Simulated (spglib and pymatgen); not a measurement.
Simulated powder pattern, Co Kα, λ = 1.79026 Å (kinematic, ideal powder, no thermal factors, no anomalous dispersion; the 14 strongest lines at most, above 1 %, up to 2θ = 90°):

```tsv
2θ (°)	I/Imax (%)
34.23	16
34.44	18
39.09	51
39.59	57
39.97	50
40.12	74
40.62	40
46.08	11
49.35	100
57.99	14
64.46	12
64.56	11
65.51	12
72.61	20
```

Q: Which structure gives this pattern?
(A) Nd2Ge5Rh3, C2/c (No. 15), a = 11.7409 Å, b = 12.1650 Å, c = 6.0484 Å, α = γ = 90.00°, β = 119.99°
(B) Er4Ge6Rh7, Im-3m (No. 229), a = b = c = 8.3013 Å, α = β = γ = 90.00°
(C) Sc4Ge6Rh7, Im-3m (No. 229), a = b = c = 8.1309 Å, α = β = γ = 90.00°
(D) Nd(BRh)4, P4₂/nmc, origin choice 1 (No. 137), a = b = 5.3764 Å, c = 7.5500 Å, α = β = γ = 90.00°

A: A, Nd2Ge5Rh3, C2/c (No. 15), a = 11.7409 Å, b = 12.1650 Å, c = 6.0484 Å, α = γ = 90.00°, β = 119.99°

Other candidates: Nd(BRh)4, DFT-relaxed, Materials Project mp-973480; Sc4Ge6Rh7, DFT-relaxed, Materials Project mp-541558; Er4Ge6Rh7, DFT-relaxed, Materials Project mp-1106353.

Structure: Materials Project mp-1189581, relaxed with DFT. (spglib and pymatgen; tolerance 0.01 Å.)
